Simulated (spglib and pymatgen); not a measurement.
# DyHo: one structure

```
CELL_PARAMETERS angstrom
      3.58841     0.00000     0.00000
     -1.79420     3.10765     0.00000
      0.00000     0.00000     5.75487
ATOMIC_POSITIONS crystal
  Dy 0.66667 0.33333 0.50000
  Ho 0.33333 0.66667 0.00000
```

Question: Give it as an XYZ file.

Answer: 
```xyz
2
Lattice="3.5884 0.0000 0.0000 -1.7942 3.1077 0.0000 0.0000 0.0000 5.7549" Properties=species:S:1:pos:R:3 pbc="T T T"
Dy     1.7942     1.0359     2.8774
Ho     0.0000     2.0718     0.0000
```

The structure is the DFT-relaxed one (GGA, GGA+U or r2SCAN) of Materials Project entry mp-1225502. Worked out with spglib and pymatgen to 0.01 Å.
